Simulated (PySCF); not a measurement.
Gas-phase reaction: 2 InBr + 4 BrCl = 2 InCl2 + 3 Br2

Energies from PySCF (xtb for GFN2), thermal terms from the rigid-rotor harmonic-oscillator model, ideal gas at 1 bar. † marks an energy on the PBE0/def2-TZVP geometry and frequencies; other levels use their own. MP2 freezes the core. Open shells (unrestricted): InCl2 (multiplicity 2); the rest are closed-shell singlets. GFN2 has no spin-polarisation term. B3LYP is the form with VWN-RPA correlation. In: scalar-relativistic def2 core potential, no spin-orbit coupling. Br: all electrons, no relativistic terms. InCl2: computed as isolated molecules; such fragments, hydroxides, amides, oligomers or adducts are transient or little studied in the gas. MP2 isn't extrapolated to the basis-set limit.

```
level               ΔH°(298 K), kJ
------------------  --------------
B3LYP/def2-TZVP†              -140
BLYP/def2-TZVP†                [?]
GFN2-xTB                       -64
HF/def2-TZVP†                  [?]
M06-2X/def2-TZVP†             -199
MP2/def2-SVP†                 -232
MP2/def2-TZVPP†                [?]
PBE/def2-SVP                   [?]
PBE0/def2-SVP†                -201
LDA/def2-TZVP†                -161
ωB97X-V/def2-TZVP†            -177
```

Task: What belongs in the gaps?

Result: 
- BLYP/def2-TZVP†, ΔH°(298 K), kJ: -121
- HF/def2-TZVP†, ΔH°(298 K), kJ: -245
- MP2/def2-TZVPP†, ΔH°(298 K), kJ: -159
- PBE/def2-SVP, ΔH°(298 K), kJ: -179
